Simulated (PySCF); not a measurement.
Gas-phase reaction: 2 C2H5OH + C2H2 (acetylene) → 2 CH3CHO (ethanal) + C2H6

Method: PySCF energies plus ideal-gas RRHO corrections (1 bar). 'Table' is the NASA 1993 thermochemical table (part measured, part estimated). † marks an energy on the PBE0/def2-TZVP geometry and frequencies; other levels use their own. MP2 freezes the core. 6-31G* has spherical d functions here. All species are closed-shell singlets. MP2 isn't extrapolated to the basis-set limit.

Levels: a) MP2/def2-SVP†; b) M06-2X/def2-TZVP†; c) HF/6-31G*; d) ωB97M-V/def2-TZVP†; e) PBE0/def2-SVP†.

Order the levels by the distance of their ΔH°(298 K) from the table for this reaction, closest first.

b (-3 kJ), d (-20 kJ), a (-40 kJ), e (-54 kJ), c (-73 kJ)

The table gives -175 kJ. The order holds for this reaction alone, and for the 1993 entries, some of which have been revised since.
